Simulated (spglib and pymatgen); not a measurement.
```
CELL_PARAMETERS angstrom
      6.61083     0.00000     0.00000
      0.00000     6.61083     0.00000
      0.00000     0.00000     6.61083
ATOMIC_POSITIONS crystal
  V  0.79211 0.95789 0.37500
  V  0.29211 0.54211 0.62500
  V  0.70789 0.04211 0.87500
  V  0.20789 0.45789 0.12500
  V  0.37500 0.79211 0.95789
  V  0.62500 0.29211 0.54211
  V  0.87500 0.70789 0.04211
  V  0.12500 0.20789 0.45789
  V  0.95789 0.37500 0.79211
  V  0.54211 0.62500 0.29211
  V  0.04211 0.87500 0.70789
  V  0.45789 0.12500 0.20789
  Ga 0.18104 0.81896 0.31896
  Ga 0.43104 0.93104 0.56896
  Ga 0.31896 0.18104 0.81896
  Ga 0.06896 0.06896 0.06896
  Ga 0.68104 0.68104 0.68104
  Ga 0.93104 0.56896 0.43104
  Ga 0.81896 0.31896 0.18104
  Ga 0.56896 0.43104 0.93104
  N  0.87500 0.12500 0.62500
  N  0.12500 0.62500 0.87500
  N  0.62500 0.87500 0.12500
  N  0.37500 0.37500 0.37500
```

Question: Convert this structure to an XYZ file.

Answer: 
```xyz
24
Lattice="6.6108 0.0000 0.0000 0.0000 6.6108 0.0000 0.0000 0.0000 6.6108" Properties=species:S:1:pos:R:3 pbc="T T T"
V      5.2365     6.3324     2.4791
V      1.9311     3.5838     4.1318
V      4.6797     0.2784     5.7845
V      1.3743     3.0270     0.8264
V      2.4791     5.2365     6.3324
V      4.1318     1.9311     3.5838
V      5.7845     4.6797     0.2784
V      0.8264     1.3743     3.0270
V      6.3324     2.4791     5.2365
V      3.5838     4.1318     1.9311
V      0.2784     5.7845     4.6797
V      3.0270     0.8264     1.3743
Ga     1.1968     5.4140     2.1086
Ga     2.8495     6.1549     3.7613
Ga     2.1086     1.1968     5.4140
Ga     0.4559     0.4559     0.4559
Ga     4.5022     4.5022     4.5022
Ga     6.1549     3.7613     2.8495
Ga     5.4140     2.1086     1.1968
Ga     3.7613     2.8495     6.1549
N      5.7845     0.8264     4.1318
N      0.8264     4.1318     5.7845
N      4.1318     5.7845     0.8264
N      2.4791     2.4791     2.4791
```

The structure is the DFT-relaxed one (GGA, GGA+U or r2SCAN) of Materials Project entry mp-1190661. (spglib and pymatgen; tolerance 0.01 Å.)
